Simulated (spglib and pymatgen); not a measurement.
Simulated powder pattern, Cu Kα1, λ = 1.54056 Å (kinematic, ideal powder, no thermal factors, no anomalous dispersion; the 14 strongest lines at most, above 1 %, up to 2θ = 90°):

| 2θ (°) | I/Imax (%) |
|---|---|
| 17.75 | 84 |
| 19.21 | 93 |
| 20.76 | 67 |
| 20.98 | 41 |
| 22.40 | 37 |
| 39.16 | 41 |
| 40.67 | 57 |
| 40.79 | 100 |
| 41.74 | 47 |
| 41.87 | 50 |
| 41.94 | 85 |
| 42.66 | 43 |
| 42.72 | 48 |
| 44.27 | 55 |

Problem. To which candidate does the pattern belong?
A) Mg2Ir3, C2/m (No. 12), a = 18.6036 Å, b = 5.1843 Å, c = 8.5218 Å, α = γ = 90.00°, β = 96.90°
B) Mg3Ir, P6₃cm (No. 185), a = b = 7.8581 Å, c = 8.1717 Å, α = β = 90.00°, γ = 120.00°
C) MgB4, Pnma (No. 62), a = 5.4695 Å, b = 4.3781 Å, c = 7.4130 Å, α = β = γ = 90.00°
D) Mg3Au, P6₃cm (No. 185), a = b = 8.0280 Å, c = 8.5093 Å, α = β = 90.00°, γ = 120.00°

Solution. A, Mg2Ir3, C2/m (No. 12), a = 18.6036 Å, b = 5.1843 Å, c = 8.5218 Å, α = γ = 90.00°, β = 96.90°

Other candidates: Mg3Au, DFT-relaxed, Materials Project mp-17783; MgB4, DFT-relaxed, Materials Project mp-365; Mg3Ir, DFT-relaxed, Materials Project mp-568419.

The structure is the DFT-relaxed one (GGA, GGA+U or r2SCAN) of Materials Project entry mp-1210677. (spglib and pymatgen; tolerance 0.01 Å.)
